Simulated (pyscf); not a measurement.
9 silicon, germanium or tin steps of one kind (four-centre exchange, closed-shell): reaction energy in kcal/mol, from the separated reactants or the lowest minimum found. Single points on ωB97X-D3(BJ)/def2-SVP structures (PySCF, gas phase). Functionals in def2-TZVP; the last column is ωB97M-D3(BJ)/def2-TZVP. Rows were drawn at random from the steps of this kind and element class whose saddle was verified and whose references are stable.

| step | PBE | B3LYP-D3(BJ) | r²SCAN | ωB97M-D3(BJ) |
|---|---|---|---|---|
| `[NH2][Ge]([Cl])([Cl])[Cl]` + `[H][H]` → `[Cl][GeH]([Cl])[Cl]` + `[NH3]` | -1.8 | -0.4 | +0.3 | -0.7 |
| `[OH][PH][GeH3]` + `[H][H]` -> `[PH2][GeH3]` + `[OH2]` | -10.0 | -9.3 | -9.6 | -10.4 |
| `[F][GeH3]` + `[NH3]` → `[NH2][GeH2][F]` + `[H][H]` | -0.2 | -0.8 | -1.6 | -0.5 |
| `[CH3][SnH2][OH]` + `[H][H]` → `[CH3][SnH3]` + `[OH2]` | +0.9 | +1.5 | +2.1 | -0.1 |
| `[TeH2]` + `[SiH4]` → `[SiH3][TeH]` + `[H][H]` | -9.0 | -8.3 | -9.5 | -7.1 |
| `[OH][AsH][OH]` + `[SiH4]` → `[OH][SiH3]` + `[OH][AsH2]` | -12.9 | -14.9 | -14.7 | -15.4 |
| `[F][SiH2][O][SiH3]` + `[ClH]` → `[F][SiH2][O][SiH2][Cl]` + `[H][H]` | -20.9 | -21.8 | -23.0 | -21.5 |
| `[OH][AsH][SiH3]` + `[H][H]` -> `[SiH3][AsH2]` + `[OH2]` | -13.0 | -12.5 | -13.0 | -14.3 |
| `[SeH2]` + `[GeH4]` → `[GeH3][SeH]` + `[H][H]` | -8.2 | -8.5 | -8.9 | -7.0 |

Differences from the last column (kcal/mol): PBE: mean +0.2, median +0.4, mean size 1.1, lower in 3 of 9; B3LYP-D3(BJ): mean +0.2, median +0.3, mean size 1.0, lower in 4 of 9; r²SCAN: mean -0.1, median +0.7, mean size 1.5, lower in 4 of 9. PBE is closest for row 3 (0.2 kcal/mol apart) and farthest for row 6 (2.6 kcal/mol). PBE, r²SCAN and M06-2X carry no added dispersion term. The last column is a level with limits of its own. Elements up to Kr have no core potential and no relativistic terms here. Elements past Kr carry the def2 core potentials, without spin-orbit coupling.
